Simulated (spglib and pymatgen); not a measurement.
**RbNaTiO₃: one structure**

```cif
data_Na4O12Rb4Ti4
_chemical_formula_sum 'Rb4 Na4 Ti4 O12'
_space_group_name_H-M_alt 'C2/c'
_space_group_IT_number 15
_space_group_name_Hall '-C 2yc'
_cell_length_a 5.95244
_cell_length_b 11.18810
_cell_length_c 5.58627
_cell_angle_alpha 90.000
_cell_angle_beta 92.683
_cell_angle_gamma 90.000
loop_
_atom_site_label
_atom_site_type_symbol
_atom_site_symmetry_multiplicity
_atom_site_Wyckoff_symbol
_atom_site_fract_x
_atom_site_fract_y
_atom_site_fract_z
_atom_site_occupancy
Rb1 Rb 4 e 0.00000 0.26746 0.25000 1
Na1 Na 4 e 0.00000 0.57549 0.25000 1
Ti1 Ti 4 e 0.00000 0.05165 0.75000 1
O1 O 8 f 0.21373 0.00889 0.49789 1
O2 O 4 e 0.00000 0.21037 0.75000 1
```

### Question
Compute the powder pattern for neutron radiation (λ = 1.5401 Å).

### Answer
Simulated powder pattern, neutron, λ = 1.5401 Å (kinematic, ideal powder, no thermal factors, coherent scattering alone; the 30 strongest lines at most, above 1 %, up to 2θ = 90°):

| 2θ (°) | d (Å) | I/Imax (%) | hkl |
|---|---|---|---|
| 31.96 | 2.797 | 38 | (040) |
| 34.11 | 2.625 | 100 | (220) |
| 35.77 | 2.507 | 11 | (-1 1 2) |
| 35.87 | 2.500 | 37 | (041) |
| 35.93 | 2.497 | 100 | (022) |
| 37.07 | 2.423 | 12 | (112) |
| 43.38 | 2.084 | 34 | (-2 0 2) |
| 45.57 | 1.989 | 31 | (202) |
| 46.48 | 1.952 | 19 | (310) |
| 46.93 | 1.934 | 26 | (-2 4 1) |
| 47.98 | 1.894 | 19 | (241) |
| 52.21 | 1.750 | 11 | (330) |
| 54.88 | 1.671 | 26 | (-2 4 2) |
| 56.74 | 1.621 | 26 | (242)+(-1 3 3) |
| 58.35 | 1.580 | 24 | (260) |
| 59.56 | 1.550 | 27 | (062) |
| 59.63 | 1.549 | 15 | (043) |
| 62.40 | 1.486 | 14 | (400) |
| 67.01 | 1.395 | 19 | (004) |
| 69.43 | 1.352 | 15 | (243) |
| 71.84 | 1.313 | 12 | (440) |
| 72.55 | 1.301 | 22 | (-4 2 2) |
| 74.92 | 1.266 | 15 | (441) |
| 75.74 | 1.254 | 20 | (422) |
| 75.80 | 1.254 | 28 | (-2 2 4) |
| 76.17 | 1.248 | 18 | (044) |
| 78.94 | 1.211 | 26 | (224) |
| 80.54 | 1.191 | 14 | (-1 9 1) |
| 88.11 | 1.107 | 12 | (-5 1 2) |
| 89.48 | 1.094 | 12 | (-4 4 3) |

Coordinates from mp-556185 of the Materials Project (computed, not measured). By spglib and pymatgen, symprec 0.01 Å.
